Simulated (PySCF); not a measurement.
Gas-phase reaction: 2 H₃SiOH + 3 O₂ = 2 Si(OH)₄

Computed with PySCF and rigid-rotor harmonic-oscillator thermochemistry at 1 bar. † marks an energy on the PBE0/def2-TZVP geometry and frequencies; other levels use their own. CCSD(T) freezes the core. 6-31G* has spherical d functions here. Open shells (unrestricted): O₂ (multiplicity 3); the rest are closed-shell singlets. B3LYP is the form with VWN-RPA correlation. H₃SiOH: computed as isolated molecules; such fragments, hydroxides, amides, oligomers or adducts are transient or little studied in the gas. CCSD(T) isn't extrapolated to the basis-set limit; its ΔH°(298 K) is -1828.0 kJ in def2-SVP and -2057.4 kJ in def2-TZVPP. The harmonic model lacks anharmonicity and excited electronic states, which grow with temperature; levels with a mode under 35 cm⁻¹ are left out. Internal rotation in H₃SiOH, Si(OH)₄ is treated as a harmonic vibration of one conformer, which makes the entropy rough.

| level | ΔE electronic, kJ | ΔH°(298 K), kJ | ΔS°(298 K), J/K | ΔG°(2000 K), kJ |
|---|---|---|---|---|
| B3LYP/6-31G* | -1814 | -1754 | -473 | -871 |
| B3LYP/def2-TZVP† | -1986 | -1922 | -472 | -1043 |
| CCSD(T)/def2-SVP† | -1892 | -1828 | -472 | -949 |
| HF/6-31G* | -1758 | -1697 | -479 | -807 |
| HF/def2-TZVP† | -1906 | -1842 | -472 | -963 |
| PBE/def2-SVP | -1800 | -1738 | -465 | -874 |
| PBE0/def2-QZVP† | -2047 | -1983 | -472 | -1103 |
| PBE0/def2-TZVP | -2010 | -1946 | -472 | -1067 |
| r2SCAN/def2-TZVP† | -2019 | -1954 | -472 | -1075 |
| ωB97M-V/def2-TZVP† | -2104 | -2039 | -472 | -1160 |
| ωB97X-V/def2-TZVP† | -2022 | -1958 | -472 | -1079 |
ΔH° is lowest at ωB97M-V/def2-TZVP† and highest at HF/6-31G*. No reference value is set beside these.
